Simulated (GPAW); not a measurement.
# Molecules between Al chains: backbone and anchor

Which features of a molecule set its conductance between two Al chains?

Set-up. GPAW 26.7.0 in a basis of numerical atomic orbitals with PAW setups; lead and junction are solved self-consistently in repeated cells 9 Å or more across, their Hamiltonian and overlap matrices go into Green's functions with semi-infinite leads (ASE), and T is the Landauer transmission at zero bias, at the junction cell's Fermi level, for one spin or as the mean of both where a run is spin-polarised. Basis dzp, PBE. The structures were built from estimated bond lengths and not relaxed.

What came out:

| molecule | junction | T | conductance (G₀) | at (K) | thermopower (μV/K) |
| --- | --- | --- | --- | --- | --- |
| ethene-1,2-dithiol | flat | 0.424 | 0.423 | 77 | 0.1 |
| butadiene-1,4-dithiol | flat | 0.267 | 0.261 | 300 | −2.7 |
| thiophene-2,5-dithiol | flat | 0.206 | 0.196 | 500 | 15.2 |
| methylbenzenedithiol | not flat | 0.115 | 0.115 | 77 | −4.0 |
| benzene-1,4-dithiol | not flat | 0.112 | 0.11 | 300 | −13.2 |
| hydroquinonedithiol | not flat | 0.0989 | 0.0973 | 300 | −6.9 |
| benzene-1,4-diselenol | not flat | 0.0952 | 0.101 | 500 | −68.3 |
| methoxybenzenedithiol | not flat | 0.0855 | 0.082 | 500 | −12.0 |
| benzoquinonedithiol | flat | 0.0729 | 0.0982 | 500 | −128.5 |
| fluorene-2,7-dithiol | not flat | 0.0362 | 0.0359 | 300 | −15.5 |
| biphenyl-4,4'-dithiol | not flat | 0.00835 | 0.00833 | 77 | −2.8 |
| bicyclo[2.2.2]octane-1,4-dithiol | not flat | 0.00727 | 0.00712 | 300 | 4.8 |
| cyclohexane-1,4-dithiol | not flat | 0.00196 | 0.00188 | 500 | −15.4 |

**Answer.** T at the Fermi level spans 0.424 (ethene-1,2-dithiol) to 0.00196 (cyclohexane-1,4-dithiol). The geometric mean is 0.0944 for the 11 conjugated backbones and 0.00377 for the 2 saturated ones, as expected where a π system brings levels near the Fermi level. Of the 12 junctions with a thermopower over 2 μV/K, 2 have a positive one (T falls with energy at the Fermi level, as on the tail of a filled level) and 10 a negative one (T rises, as on the tail of an empty level).

Caveats: Semilocal functionals put molecular levels too near the Fermi level, which raises T wherever those levels couple to the lead. An evenly spaced straight chain is an idealisation of an electrode: free chains dimerise or zigzag, and their density of states has sharper edges than a bulk metal's. Once the lead is aligned to the junction's end layer, its own Fermi level lies within 0.01 eV of the zero used here in the dzp runs. In molecules of two rings the angle between them, which can shut the π path, isn't listed. The order also hangs on where resonances happen to fall and on how π levels meet the chain's few channels, so it isn't intrinsic to the molecules. No run was spin-polarised, so magnetic states weren't tested. Junctions whose dzp lead is shut at the Fermi level or whose end layer misses the lead by over 0.25 eV were left out, as were kinked alkane chains and, where atoms were relaxed, moves over 2 Å. Flat: chains and heavy atoms share one plane.

Measured cost of this study's runs, whether or not they are used above (GPAW, transmission, PBE, LCAO, basis dzp, transverse mesh 1×1), on shared hosts:

| formula | atoms | k-mesh | hardware | wall time |
| --- | --- | --- | --- | --- |
| Al6HCS | 18 | 1×1×3 | 1 thread of Intel Xeon Platinum 8559C (Emerald Rapids) | 70 s |
| Al6H2C2S | 22 | 1×1×2 | 1 thread of Arm Neoverse V2 | 58 s |
| Al12H2C4S3 | 21 | 1×1×2 | 2 threads of Arm Neoverse V2 | 68 s |
| Al12H6C7S2 | 27 | 1×1×2 | 1 thread of Intel Xeon Platinum 8488C (Sapphire Rapids) | 2.5 min |
| Al6H2C3S | 24 | 1×1×2 | 1 thread of Arm Neoverse V2 | 69 s |
| Al6H2C3SO | 26 | 1×1×2 | 1 thread of Arm Neoverse V1 | 2.3 min |
| Al6H2C3Se | 24 | 1×1×2 | 1 thread of AMD EPYC 9B45 (Zen 5) | 57 s |
| Al12H6C7S2O | 28 | 1×1×2 | 1 thread of Arm Neoverse V2 | 2.3 min |
| Al6HC3SO | 24 | 1×1×2 | 1 thread of Arm Neoverse V2 | 92 s |
| Al12H8C13S2 | 35 | 1×1×2 | 2 threads of Arm Neoverse V1 | 2.5 min |
| Al6H4C6S | 34 | 1×1×2 | 2 threads of Arm Neoverse V2 | 2 min |
| Al6H6C4S | 34 | 1×1×2 | 2 threads of Arm Neoverse V1 | 1.7 min |
| Al6H5C3S | 30 | 1×1×2 | 1 thread of Intel Xeon Platinum 8259CL at 2.50GHz (Skylake/Cascade Lake) | 3.8 min |
